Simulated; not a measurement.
Output of an unnamed-code run (abridged):

```
WARN the atoms were moved onto the symmetric positions of the space group found under crystal.symmetry.tolerance 1.0e-5 (fractional …
WARN dft: RAYON_NUM_THREADS=1 ignored (pool sized by the plan → 1); use --threads N
Pseudopotentials: kind: paw
Pseudopotential: Hf, paw, valence charge 26
Pseudopotential: S, paw, valence charge 6
Crystal: 3 atoms, lattice volume = 191.527 Å³
Basis set: ecut = 420.4159175005146 eV, 3705 PW (Γ), exchange–correlation on 50×50×240 points (8 copies of the dense FFT grid, shifted against one another)
Bands: 23, of which v1, the nominal top of the filled ones, is band 19 counted from 1 (18 counted from 0)
Symmetry: 12 space group operations
Space group: P-3m1 (ITA 164), of the structure as read, at distance tolerance 5.8e-5 Å
k-points: 8 of 49
Initial density: superposition of atomic densities (neutral atoms: chi_scale 0, normalization atom), corrected by the library's trained network
Initial wavefunctions: pseudopotential atomic-orbital guess
Eigensolver: davidson
Functional: x = pbe(κ = 0.804, μ = 0.2195149727645171), c = pbe(β = 0.06672455060314922)
SCF iter   1: F=—  HF=-17530.192785 eV  |F-HF|=—  |Δ(HF+E_count)|=         —  Δρ=9.10e-4  dr2=2.66e-3  ethr=1.77e-3  ⟨swp⟩=7.1  Hψ=919  notcnv=0
all-band conjugate gradients solve this SCF's bands
preconditioner: auto → Resta (q_TF=auto, 2.084 Å⁻¹)
SCF iter   2: F=—  HF=-17530.192318 eV  |F-HF|=—  |Δ(HF+E_count)|=   4.68e-4  S|Δr|=    0.00e0  Δρ=5.23e-4  dr2=4.45e-4  ethr=7.01e-6  ⟨swp⟩=2.6  Hψ=406  notcnv=0
SCF iter   3: F=—  HF=-17530.192769 eV  |F-HF|=—  |Δ(HF+E_count)|=   4.51e-4  S|Δr|=    0.00e0  Δρ=1.99e-4  dr2=1.28e-4  ethr=1.17e-6  ⟨swp⟩=2.0  Hψ=256  notcnv=0
SCF iter   4: F=—  HF=-17530.192963 eV  |F-HF|=—  |Δ(HF+E_count)|=   1.94e-4  S|Δr|=    0.00e0  Δρ=5.36e-5  dr2=7.56e-6  ethr=3.38e-7  ⟨swp⟩=3.1  Hψ=351  notcnv=0
SCF iter   5: F=—  HF=-17530.192937 eV  |F-HF|=—  |Δ(HF+E_count)|=   2.65e-5  S|Δr|=    0.00e0  Δρ=2.61e-5  dr2=1.48e-6  ethr=1.99e-8  ⟨swp⟩=2.0  Hψ=336  notcnv=0
SCF iter   6: F=—  HF=-17530.192936 eV  |F-HF|=—  |Δ(HF+E_count)|=   3.76e-8  S|Δr|=    0.00e0  Δρ=9.49e-6  dr2=1.46e-7  ethr=3.90e-9  ⟨swp⟩=2.0  Hψ=326  notcnv=0
SCF iter   7: F=-17530.192937 eV  HF=-17530.192937 eV  |F-HF|=3.01e-8  |Δ(HF+E_count)|=   4.29e-7  S|Δr|=    0.00e0  Δρ=1.78e-6  dr2=6.76e-9  ethr=2.63e-10  ⟨swp⟩=7.2  Hψ=883  notcnv=0
SCF 1 converged in 7 iterations: F = -17530.192937 eV  dr2 = 6.76e-9
SCF converged after 7 iterations
Stability not checked (fill_not_monotonic)
Free energy (F): -17530.192937 eV
Harris-Foulkes:  -17530.192937 eV  (|F-HF|=3.01e-8)
Internal energy: -17530.192937 eV  (E = F + TS)
E sigma→0 (E₀):  -17530.192937 eV
Fermi energy:    -0.380092 eV
Step filling:    the computed levels leave a gap of 1.1933 eV = 12.0 smearing widths
--- Per-component energies (eV) ---
  E_band       = -586.591771
  E_kinetic    = 633.694564
  E_local      = -27310.671530  (includes V_loc(G=0)·N_el)
  E_nonlocal   = -1186.903482
  E_hartree    = 13151.183127
  E_xc         = -493.803498
  E_vxc        = -440.364450  (∫ρ·V_xc dr)
  E_paw        = -8127.343793  (= ΣΔE_a)
  E_vpaw       = 1415.290539  (= ΣTr[D̂ρ^β])
  E_aug_tail   = 0.000002  (compensation charges beyond the density's cutoff)
  E_ewald      = 5803.651675
  E_smearing   = 0.000000  (= −TS)
  E_closure    = -0.000000  (closes the sum)
  Σ components = -17530.192937   (vs F -17530.192937, Δ=0.00e0)
--- Forces (eV/Å), atoms counted from 1 ---
  atom   1  Hf     0.00000000     0.00000000     0.00000000
  atom   2  S     -0.00000000    -0.00000000    -0.06890068
  atom   3  S      0.00000000     0.00000000     0.06890068
  max |Σ_I F_I| component: 1.39e-17 eV/Å
--- Stress (GPa, compression-positive) ---
        0.547430       0.000000      -0.000000
        0.000000       0.547430       0.000000
       -0.000000       0.000000      -0.169383
  P = ⅓ Tr σ = 0.3085 GPa (3.085 kbar)
  The stress holds the Pulay correction. Without it, at fixed plane waves, as pw.x and ABINIT print it: P = 0.3006 GPa
--- Band table (eV; the first three rows and the last of 8) ---
  k-point 0: bands = ["-62.9311", "-31.6087", "-31.4985", "-31.4985", "-13.8508", "-13.0724", "-12.8913", "-12.8699", "-12.8699", "-12.8618", "-12.8618", "-12.8513", "-12.2855", "-5.1272", "-3.5514", "-3.5514", "-1.9365", "-0.9721", "-0.9721", [...]
  k-point 1: bands = ["-62.9298", "-31.6013", "-31.5368", "-31.5071", "-13.6345", "-13.0509", "-12.8892", "-12.8673", "-12.8647", "-12.8624", "-12.8556", "-12.8544", "-12.3133", "-4.8697", "-3.9887", "-3.4417", "-2.2022", "-1.5784", "-1.4475", [...]
  k-point 2: bands = ["-62.9269", "-31.6222", "-31.5841", "-31.5265", "-13.1853", "-12.9941", "-12.8846", "-12.8697", "-12.8675", "-12.8622", "-12.8605", "-12.7596", "-12.3558", "-4.7237", "-4.2208", "-3.5959", "-3.3079", "-1.9475", "-1.7156", [...]
  k-point 7: bands = ["-62.9236", "-31.6584", "-31.6063", "-31.5654", "-12.9770", "-12.9425", "-12.8792", "-12.8772", "-12.8710", "-12.8682", "-12.8540", "-12.3632", "-12.2704", "-4.9683", "-4.4223", "-4.0052", "-3.1103", "-2.9766", "-2.5343", [...]
```

The structure:

```xyz
3
Lattice="3.6134 0.0000 0.0000 -1.8067 3.1293 0.0000 0.0000 0.0000 16.9379" Properties=species:S:1:pos:R:3 pbc="T T T"
Hf     0.0000     0.0000     8.4690
S      0.0000     2.0862     9.9379
S      1.8067     1.0431     7.0000
```

What input produced this log?

Other spellings and defaults could give the same log, and not every line can be read from it. The input that was run (DFT, PBE, plane waves, default PAW files):

Input for the unnamed code:
```yaml
crystal:
  lattice:
    - [3.613429, 0.000000, 0.000000]
    - [-1.806715, 3.129321, 0.000000]
    - [0.000000, 0.000000, 16.937916]
  atoms:
    - { symbol: Hf, position_ang: [0.000000, 0.000000, 8.468958] }
    - { symbol: S, position_ang: [-0.000002, 2.086215, 9.937916] }
    - { symbol: S, position_ang: [1.806716, 1.043106, 7.000000] }
basis:
  ecutwfc: 30.9 Ry
kpoints:
  mp_grid: { grid: [7, 7, 1] }
hamiltonian:
  xc: pbe
  pseudopotentials: { kind: paw }
scf:
  occupations: { method: methfessel_paxton, width: 0.0073 Ry }
output:
  forces: true
  eigenvalues: true
  stress: true
```

The starting cell was generated: these elements placed on a structure prototype, without a prior relaxation; it need not be a known phase or ordering of this composition. Spin-orbit coupling is off.

The unnamed code is an electronic-structure program.
